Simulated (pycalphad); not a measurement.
## Effect of Cu content in Zn-Cu

CALPHAD calculation (pycalphad, COST 507 light-alloy database (1999)), 1 atm. The database dates from 1999; later assessments differ in places, in temperatures and in the compounds included. Phase fractions are per mole of atoms.

**Question.** One of these alloys has its liquidus at 422 °C, its solidus at 421 °C, and holds hcp (Zn) 0.91, hcp 0.09 at 177 °C. Which?
(A) Zn-3.43Cu (at.%)
(B) Zn-6.86Cu (at.%)
(C) Zn-1.71Cu (at.%)

**Answer.** C, Zn-1.71Cu (at.%). The others: Zn-3.43Cu (at.%), liquidus 475, solidus 421; Zn-6.86Cu (at.%), liquidus 539, solidus 421

In Cu-Zn the hcp model also describes the ε phase near CuZn₄.
